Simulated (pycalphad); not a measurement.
Phase fractions of Cu-24.11Mg (wt.%)

CALPHAD calculation (pycalphad, COST 507 light-alloy database (1999)), 1 atm. The database dates from 1999; later assessments differ in places, in temperatures and in the compounds included. Phase fractions are per mole of atoms. Diffusion is slow at the low end, where real alloys seldom reach equilibrium.

| T (K) | LIQUID | LAVES_C15 | CUMG2 |
|---|---|---|---|
| 1025 | 1.000 | - | - |
| 975 | 0.763 | 0.237 | - |
| 925 | 0.588 | 0.412 | - |
| 875 | 0.481 | 0.519 | - |
| 825 | - | 0.687 | 0.313 |
| 775 | - | 0.675 | 0.325 |
| 725 | - | 0.666 | 0.334 |
| 675 | - | 0.658 | 0.342 |
| 625 | - | (withheld) | (withheld) |
| 575 | - | 0.647 | 0.353 |
| 525 | - | 0.644 | 0.356 |
| 475 | - | 0.641 | 0.359 |
| 425 | - | (withheld) | (withheld) |
| 375 | - | 0.639 | 0.361 |

Q: What belongs in the gaps?

A: 
- 625, LAVES_C15: 0.652
- 625, CUMG2: 0.348
- 425, LAVES_C15: 0.640
- 425, CUMG2: 0.360

Database names, with the compositions (at.%) that they take in these runs: LAVES_C15: Cu 64-67 Mg 33-36; CUMG2: Mg 67 Cu 33.
